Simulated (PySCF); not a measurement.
Stepwise substitution at one centre (Ge Br-OCH3). All species are isolated molecules in the gas phase. One relaxed conformer stands for each flexible species; it need not be the lowest. Strings in code marks are SMILES.

Level of theory: PySCF with PBE-D3(BJ)/def2-TZVP // PBE0-D3(BJ)/def2-SVP. Excitations are Tamm–Dancoff values on a coarser integration grid. The basis has no diffuse functions, so Rydberg states are missing or too high.

| species | HOMO–LUMO gap (eV) | S1–T1 gap (TDA) (eV) | HOMO (eV) | S1 excitation (TDA) (eV) |
|---|---|---|---|---|
| 0 of 4 Br replaced by OCH3 (`[Br][Ge]([Br])([Br])[Br]`) | 3.76 | – | -7.49 | 3.90 |
| 1 of 4 Br replaced by OCH3 (`C[O][Ge]([Br])([Br])[Br]` (C–O–Ge–Br torsion 60°)) | 4.03 | [?] | -7.16 | 4.13 |
| 2 of 4 Br replaced by OCH3 (`[Br][Ge]([O]C)([Br])[O]C` (C–O–Ge–Br torsion -179°, Br–Ge–O–C torsion 63°)) | [?] | 0.23 | -6.94 | 4.62 |
| 3 of 4 Br replaced by OCH3 (`C[O][Ge]([Br])([O]C)[O]C`) | [?] | 0.27 | -6.77 | 5.29 |
| 4 of 4 Br replaced by OCH3 (`[Ge]([O]C)([O]C)([O]C)[O]C`) | 5.62 | 0.31 | [?] | 5.77 |

Question: Complete the blanks.

Answer: 
- 1 of 4 Br replaced by OCH3 (`C[O][Ge]([Br])([Br])[Br]` (C–O–Ge–Br torsion 60°)), S1–T1 gap (TDA) (eV): 0.21
- 2 of 4 Br replaced by OCH3 (`[Br][Ge]([O]C)([Br])[O]C` (C–O–Ge–Br torsion -179°, Br–Ge–O–C torsion 63°)), HOMO–LUMO gap (eV): 4.51
- 3 of 4 Br replaced by OCH3 (`C[O][Ge]([Br])([O]C)[O]C`), HOMO–LUMO gap (eV): 5.16
- 4 of 4 Br replaced by OCH3 (`[Ge]([O]C)([O]C)([O]C)[O]C`), HOMO (eV): -6.45
